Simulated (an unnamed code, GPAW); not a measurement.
# Atomic orbitals against plane waves on 10 relaxed junctions

How near do orbital bases of three sizes come to a plane-wave transmission?

How it was computed: GPAW 26.7.0 in a basis of numerical atomic orbitals with PAW setups; lead and junction are solved self-consistently in repeated cells 9 Å or more across, their Hamiltonian and overlap matrices go into Green's functions with semi-infinite leads (ASE), and T is the Landauer transmission at zero bias, at the junction cell's Fermi level, for one spin or as the mean of both where a run is spin-polarised. The reference is the unnamed code (plane waves, PAW datasets, transmission by matching layers) on the same cell, meshes and smearing; PBE throughout. sz: one function a shell; szp: with polarisation; dzp: two functions a shell with polarisation. All levels use the geometry relaxed with plane waves.

The runs side by side:

```tsv
junction	T, plane waves	dzp	szp	sz
In chain with a Zn atom on top of one atom (rebuilt)	1.43	1.43	1.47	1.49
Rh chain with a C atom on top of one atom (rebuilt)	1.17	1.27	1.24	1.29
1,4-diethynylbenzene between two Pt chains	0.699	0.66	0.904	0.989
CN in line between two Ga chains (rebuilt)	0.531	0.555	0.543	0.546
benzoquinonedithiol between two Ir chains (rebuilt)	0.196	0.173	0.0432	0.0812
ethane-1,2-diamine between two Pd chains (rebuilt)	0.0522	0.0506	0.0476	0.0516
pyrimidine-2,5-dithiol between two Al chains (rebuilt)	0.0264	0.0285	0.0554	0.0804
benzene-1,4-diselenol between two Al chains (rebuilt)	0.0164	0.0166	0.0197	0.0217
bithiophene-5,5'-dithiol between two Al chains (rebuilt)	0.00183	0.00243	0.00147	0.00192
butane-1,4-diamine between two Ag chains (rebuilt)	0.00119	0.00146	0.00147	0.00107
```

What this shows: Within 10 % of the plane-wave T lie 7 of 10 junctions in dzp, 4 of 10 junctions in szp and 4 of 10 junctions in sz. The median miss is 6.8 % (dzp), 19.9 % (szp) and 10.2 % (sz). The dzp basis is farthest off for bithiophene-5,5'-dithiol between two Al chains (rebuilt) (0.00243 against 0.00183). The median miss doesn't fall at each step of the basis: errors of level position can cancel at one energy. For the 5 junctions with T under 0.1 dzp misses by a median 8 %, for the others by 6 %.

Caveats: The two programs also differ in their PAW data, so part of each miss isn't the basis. T at one energy is a hard test where a resonance or band edge lies near. Spin-orbit coupling is left out, which matters for the heavier atoms here. Junctions whose dzp lead is shut at the Fermi level or whose end layer misses the lead by over 0.25 eV were left out, as were those with T under 1e-4 or a step of over 50 meV between the plane-wave lead's periods. Short lead: that step is over 25 meV, more than the program accepts, so the reference itself is in doubt. Rebuilt: atoms moved over 0.6 Å on relaxing, so the name is that of the start and the chain may have broken.

Wall times in the study that this comes from, which may hold more runs than are used here, on shared hosts:

| program | run | level | formula | atoms | k-mesh | cutoff | basis | transverse mesh | hardware | runs | wall time |
| --- | --- | --- | --- | --- | --- | --- | --- | --- | --- | --- | --- |
| unnamed code | SCF and transmission | PBE | various | 14 to 32 | 1×1×2 to 1×1×3 | 420 eV | – | – | 4 threads of Arm Neoverse V1 | 9 | 97 s to 4.1 h each |
| unnamed code | SCF and transmission | PBE | Rh17C | 18 | 1×1×2 | 420 eV | – | – | 4 threads of Intel Xeon Platinum 8488C (Sapphire Rapids) | 1 | 1.8 min |

[Logs are printed without paths, hosts, clocks, repeated set-up lines and the standing remarks that a program may print on its own settings, such as how far it seeks lower states.]
